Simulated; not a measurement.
Potential energy curve for HF, singlet.

- RKS-PBE = unnamed code with restricted PBE/cc-pVDZ
- NEVPT2 = unnamed code with SC NEVPT2 on CASSCF(8,5)/cc-pVDZ, frozen core
- RKS-PBE0 = restricted PBE0/cc-pVDZ run with an electronic-structure code
- UCCSD(T) = unnamed code with CCSD(T) on UHF/cc-pVDZ, frozen core
- UKS-PBE0 = unrestricted PBE0/cc-pVDZ
- UKS-PBE = unnamed code with unrestricted PBE/cc-pVDZ
- NEVPT4(SD) = FIC NEVPT4(SD) on CASSCF(8,5)/cc-pVDZ, frozen core
- MRCISD+Q = unnamed code with FIC MRCISD+Q on CASSCF(8,5)/cc-pVDZ, frozen core
- FCI = full CI/cc-pVDZ, frozen core run with an electronic-structure code

Cost and accuracy over the 22 points of the scan, with FCI as yardstick. Costs are rough ratios of core time on shared cores, each with its mean field (Kohn-Sham runs search longer for lower solutions than correlated ones do); the miss is the largest error against full CI of the curve after the mean shift, in kcal/mol.

Problem. Which is the cheapest of these levels that stays within 3.3 kcal/mol of FCI?

Solution. NEVPT2.

```csv
level,relative cost,largest error
RKS-PBE,1,30.8
NEVPT2,1,3.1
RKS-PBE0,1,50.5
UCCSD(T),3,2.9
UKS-PBE0,3,3.5
UKS-PBE,3,6.0
NEVPT4(SD),4,0.5
MRCISD+Q,4,0.6
```

Costs within a factor of two of each other count as equal.

The restricted form behind RKS-PBE, RKS-PBE0 keeps the bonding electrons paired and can't separate into open-shell fragments. The unrestricted determinant behind UCCSD(T) is spin-contaminated at 1.40 to 2.99 Å (<S²> up to 1.0, against 0.00 for a pure singlet). The unrestricted determinant behind UKS-PBE0 is spin-contaminated at 1.75 to 2.99 Å (<S²> up to 1.0, against 0.00 for a pure singlet). The unrestricted determinant behind UKS-PBE is spin-contaminated at 1.75 to 2.99 Å (<S²> up to 0.9, against 0.00 for a pure singlet).
